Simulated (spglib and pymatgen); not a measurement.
```cif
data_Nb2Rh6
_chemical_formula_sum 'Nb2 Rh6'
_space_group_name_H-M_alt 'P63/mmc'
_space_group_IT_number 194
_space_group_name_Hall '-P 6c 2c'
_cell_length_a 5.52363
_cell_length_b 5.52363
_cell_length_c 4.41941
_cell_angle_alpha 90.000
_cell_angle_beta 90.000
_cell_angle_gamma 120.000
loop_
_atom_site_label
_atom_site_type_symbol
_atom_site_symmetry_multiplicity
_atom_site_Wyckoff_symbol
_atom_site_fract_x
_atom_site_fract_y
_atom_site_fract_z
_atom_site_occupancy
Nb1 Nb 2 d 0.66667 0.33333 0.25000 1
Rh1 Rh 6 h 0.16370 0.32740 0.25000 1
```

Q: Do the factor-group analysis of the Γ-point phonons.

A: Point group 6/mmm, 8 atoms in the primitive cell, 24 modes. Γ = A1g + A2g + 2B1g + E1g + 3E2g + 2A2u + B1u + B2u + 3E1u + E2u. Acoustic: A2u + E1u. IR active: A2u + 2E1u. Raman active: A1g + E1g + 3E2g. Silent: A2g + 2B1g + B1u + B2u + E2u. (Labels as in phonopy's character tables, standard setting.)

The structure is the DFT-relaxed one (GGA, GGA+U or r2SCAN) of Materials Project entry mp-1186230. By spglib and pymatgen, symprec 0.01 Å.
